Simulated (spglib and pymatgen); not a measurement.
```yaml
crystal:
  lattice:
    - [10.37407, 0.00000, 0.00000]
    - [0.00000, 3.54448, 0.00000]
    - [0.00000, 0.00000, 12.11522]
  atoms:
    - { symbol: Ba, position: [0.24845, 0.25000, 0.15410] }
    - { symbol: Ba, position: [0.75155, 0.75000, 0.84590] }
    - { symbol: Ba, position: [0.25155, 0.75000, 0.65410] }
    - { symbol: Ba, position: [0.74845, 0.25000, 0.34590] }
    - { symbol: Yb, position: [0.07796, 0.25000, 0.89120] }
    - { symbol: Yb, position: [0.92204, 0.75000, 0.10880] }
    - { symbol: Yb, position: [0.42204, 0.75000, 0.39120] }
    - { symbol: Yb, position: [0.57796, 0.25000, 0.60880] }
    - { symbol: Yb, position: [0.07896, 0.25000, 0.39237] }
    - { symbol: Yb, position: [0.92104, 0.75000, 0.60763] }
    - { symbol: Yb, position: [0.42104, 0.75000, 0.89237] }
    - { symbol: Yb, position: [0.57896, 0.25000, 0.10763] }
    - { symbol: O, position: [0.01621, 0.75000, 0.77797] }
    - { symbol: O, position: [0.98379, 0.25000, 0.22203] }
    - { symbol: O, position: [0.48379, 0.25000, 0.27797] }
    - { symbol: O, position: [0.51621, 0.75000, 0.72203] }
    - { symbol: O, position: [0.06992, 0.25000, 0.58036] }
    - { symbol: O, position: [0.93008, 0.75000, 0.41964] }
    - { symbol: O, position: [0.43008, 0.75000, 0.08036] }
    - { symbol: O, position: [0.56992, 0.25000, 0.91964] }
    - { symbol: O, position: [0.11847, 0.75000, 0.01756] }
    - { symbol: O, position: [0.88153, 0.25000, 0.98244] }
    - { symbol: O, position: [0.38153, 0.25000, 0.51756] }
    - { symbol: O, position: [0.61847, 0.75000, 0.48244] }
    - { symbol: O, position: [0.21333, 0.75000, 0.33331] }
    - { symbol: O, position: [0.78667, 0.25000, 0.66669] }
    - { symbol: O, position: [0.28667, 0.25000, 0.83331] }
    - { symbol: O, position: [0.71333, 0.75000, 0.16669] }
```

Question: Give it as an XYZ file.

Answer: 
```xyz
28
Lattice="10.3741 0.0000 0.0000 0.0000 3.5445 0.0000 0.0000 0.0000 12.1152" Properties=species:S:1:pos:R:3 pbc="T T T"
Ba     2.5774     0.8861     1.8670
Ba     7.7966     2.6584    10.2483
Ba     2.6096     2.6584     7.9246
Ba     7.7645     0.8861     4.1907
Yb     0.8088     0.8861    10.7971
Yb     9.5653     2.6584     1.3181
Yb     4.3783     2.6584     4.7395
Yb     5.9958     0.8861     7.3757
Yb     0.8191     0.8861     4.7536
Yb     9.5549     2.6584     7.3616
Yb     4.3679     2.6584    10.8113
Yb     6.0062     0.8861     1.3040
O      0.1682     2.6584     9.4253
O     10.2059     0.8861     2.6899
O      5.0189     0.8861     3.3677
O      5.3552     2.6584     8.7476
O      0.7254     0.8861     7.0312
O      9.6487     2.6584     5.0840
O      4.4617     2.6584     0.9736
O      5.9124     0.8861    11.1416
O      1.2290     2.6584     0.2127
O      9.1451     0.8861    11.9025
O      3.9580     0.8861     6.2704
O      6.4161     2.6584     5.8449
O      2.2131     2.6584     4.0381
O      8.1610     0.8861     8.0771
O      2.9739     0.8861    10.0957
O      7.4001     2.6584     2.0195
```

Structure: Materials Project mp-754422, relaxed with DFT. Worked out with spglib and pymatgen to 0.01 Å.
